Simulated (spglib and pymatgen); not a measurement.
Space group C2 (No. 5); a = 7.8206 Å, b = 12.0770 Å, c = 7.1530 Å, α = γ = 90.00°, β = 106.71°

```
atom  site  symmetry       x       y       z
----  ----  --------  ------  ------  ------
Na      2a         2  0.0000  0.5193  0.0000
Na      2b         2  0.5000  0.1723  0.5000
Na      2b         2  0.5000  0.4812  0.5000
Na      2b         2  0.5000  0.8479  0.5000
Mg      2a         2  0.0000  0.1566  0.0000
Ge      4c         1  0.1638  0.8333  0.0571
Se      4c         1  0.2325  0.0043  0.2363
Se      4c         1  0.2280  0.3221  0.2216
Se      4c         1  0.2252  0.1749  0.7487
```

Q: List the strongest reflections for Cu Kα radiation (λ = 1.54184 Å).

A: Simulated powder pattern, Cu Kα, λ = 1.54184 Å (kinematic, ideal powder, no thermal factors, no anomalous dispersion; the 30 strongest lines at most, above 1 %, up to 2θ = 90°):

```json
[
 {"2θ (°)": "12.92", "d (Å)": "6.851", "I/Imax (%)": "25", "hkl": "(001)"},
 {"2θ (°)": "14.67", "d (Å)": "6.039", "I/Imax (%)": "13", "hkl": "(020)"},
 {"2θ (°)": "16.53", "d (Å)": "5.362", "I/Imax (%)": "11", "hkl": "(-1 1 1)"},
 {"2θ (°)": "19.60", "d (Å)": "4.530", "I/Imax (%)": "12", "hkl": "(021)"},
 {"2θ (°)": "23.76", "d (Å)": "3.745", "I/Imax (%)": "41", "hkl": "(200)"},
 {"2θ (°)": "26.01", "d (Å)": "3.425", "I/Imax (%)": "10", "hkl": "(002)"},
 {"2θ (°)": "26.69", "d (Å)": "3.340", "I/Imax (%)": "20", "hkl": "(-1 3 1)"},
 {"2θ (°)": "29.86", "d (Å)": "2.992", "I/Imax (%)": "54", "hkl": "(-2 0 2)"},
 {"2θ (°)": "29.91", "d (Å)": "2.988", "I/Imax (%)": "100", "hkl": "(131)"},
 {"2θ (°)": "30.31", "d (Å)": "2.949", "I/Imax (%)": "5.5", "hkl": "(201)"},
 {"2θ (°)": "32.40", "d (Å)": "2.763", "I/Imax (%)": "6.5", "hkl": "(041)"},
 {"2θ (°)": "33.83", "d (Å)": "2.650", "I/Imax (%)": "10", "hkl": "(221)"},
 {"2θ (°)": "40.48", "d (Å)": "2.229", "I/Imax (%)": "9.8", "hkl": "(202)"},
 {"2θ (°)": "41.36", "d (Å)": "2.183", "I/Imax (%)": "20", "hkl": "(-3 3 1)"},
 {"2θ (°)": "44.15", "d (Å)": "2.051", "I/Imax (%)": "48", "hkl": "(-1 3 3)"},
 {"2θ (°)": "45.04", "d (Å)": "2.013", "I/Imax (%)": "22", "hkl": "(060)"},
 {"2θ (°)": "47.88", "d (Å)": "1.900", "I/Imax (%)": "14", "hkl": "(331)"},
 {"2θ (°)": "48.22", "d (Å)": "1.887", "I/Imax (%)": "7.6", "hkl": "(-4 0 2)"},
 {"2θ (°)": "48.62", "d (Å)": "1.873", "I/Imax (%)": "6.8", "hkl": "(400)"},
 {"2θ (°)": "50.39", "d (Å)": "1.811", "I/Imax (%)": "9.2", "hkl": "(133)"},
 {"2θ (°)": "51.10", "d (Å)": "1.787", "I/Imax (%)": "9.6", "hkl": "(-3 3 3)"},
 {"2θ (°)": "51.55", "d (Å)": "1.773", "I/Imax (%)": "9.5", "hkl": "(260)"},
 {"2θ (°)": "53.50", "d (Å)": "1.713", "I/Imax (%)": "8.4", "hkl": "(004)"},
 {"2θ (°)": "54.98", "d (Å)": "1.670", "I/Imax (%)": "16", "hkl": "(-2 6 2)"},
 {"2θ (°)": "68.11", "d (Å)": "1.377", "I/Imax (%)": "5.4", "hkl": "(-4 6 2)"},
 {"2θ (°)": "72.24", "d (Å)": "1.308", "I/Imax (%)": "6.4", "hkl": "(531)"},
 {"2θ (°)": "72.38", "d (Å)": "1.306", "I/Imax (%)": "7.2", "hkl": "(-3 3 5)"},
 {"2θ (°)": "72.46", "d (Å)": "1.304", "I/Imax (%)": "5.8", "hkl": "(064)"},
 {"2θ (°)": "73.74", "d (Å)": "1.285", "I/Imax (%)": "5.3", "hkl": "(191)"},
 {"2θ (°)": "82.49", "d (Å)": "1.169", "I/Imax (%)": "6.1", "hkl": "(-1 9 3)+(-2 2 6)"}
]
```

Coordinates from mp-1103730 of the Materials Project (computed, not measured). Worked out with spglib and pymatgen to 0.01 Å.
